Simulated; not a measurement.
Final energies of [In(Me)2(NH3)]+ in kcal/mol relative to the state "singlet", each level at its own relaxed geometry (unnamed code in def2-TZVP with def2 ECPs; open shells unrestricted; singlets unrestricted at r2SCAN, unrestricted at B3LYP (VWN5), unrestricted at PBE0). These are local relaxations, not a global search.

The multiplicity alone is fixed; the levels may sit in different spatial states of the open shells.

The structure taken as zero, at PBE0/def2-TZVP with def2 ECPs:

```xyz
13

In     0.0060     0.5542     0.1242
C      1.5987     1.1910    -1.0981
H      2.5178     0.6960    -0.7802
H      1.7253     2.2697    -1.0193
H      1.3887     0.9251    -2.1351
C     -1.5797     0.6349     1.5083
H     -2.4855     0.2394     1.0464
H     -1.7524     1.6632     1.8222
H     -1.3288     0.0291     2.3805
N     -0.0164    -1.7675    -0.3966
H     -0.7101    -1.9938    -1.1062
H     -0.2404    -2.3453     0.4102
H      0.8765    -2.0959    -0.7562
```
Charge +1, spin multiplicity 1.

Some of these ends are very flat (a mode under 20 cm⁻¹), so their symmetry is not resolved and earns no star.

```csv
state,ends at PBE0 as,r2SCAN,B3LYP (VWN5),PBE0
singlet,"bonds of the start, T-shaped, trans C/C (C1)",0.0,0.0,0.0
triplet,"bonds of the start, pyramidal, angles summing to 286° (C1)",50.8,51.5,55.7
```

Spin–orbit coupling is left out, which matters for heavy atoms.
